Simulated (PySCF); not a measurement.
Gas-phase reaction: 2 SiF3 + SiCl2F2 = 3 SiF2 + 2 ClF

Method: PySCF energies (xtb for GFN2) plus ideal-gas RRHO corrections (1 bar). † marks an energy on the PBE0/def2-TZVP geometry and frequencies; other levels use their own. MP2 and CCSD(T) freeze the core. Open shells (unrestricted): SiF3 (multiplicity 2); the rest are closed-shell singlets. GFN2 has no spin-polarisation term. B3LYP is the form with VWN-RPA correlation. MP2 isn't extrapolated to the basis-set limit; its ΔH°(298 K) is 1153.0 kJ in def2-SVP and 1205.1 kJ in def2-TZVPP. CCSD(T) isn't extrapolated to the basis-set limit; its ΔH°(298 K) is 1057.1 kJ in def2-SVP and 1116.7 kJ in def2-TZVPP. The harmonic model lacks anharmonicity and excited electronic states, which grow with temperature; levels with a mode under 35 cm⁻¹ are left out.

```csv
level,"ΔE electronic, kJ","ΔH°(298 K), kJ","ΔS°(298 K), J/K","ΔG°(1800 K), kJ"
B3LYP/def2-TZVP†,1073,1056,317,512
BLYP/def2-TZVP†,993,976,317,432
CCSD(T)/def2-TZVPP†,1133,1117,317,573
GFN2-xTB,792,776,298,269
M06-2X/def2-TZVP†,1165,1148,317,604
MP2/def2-TZVPP†,1222,1205,317,661
PBE/def2-SVP,1052,1036,314,498
PBE0/def2-QZVP†,1144,1128,317,584
PBE0/def2-TZVP,1147,1130,317,586
LDA/def2-TZVP†,1127,1110,317,566
ωB97M-V/def2-TZVP†,1079,1063,317,519
```
ΔH° is lowest at GFN2-xTB and highest at MP2/def2-TZVPP†. No reference value is set beside these.
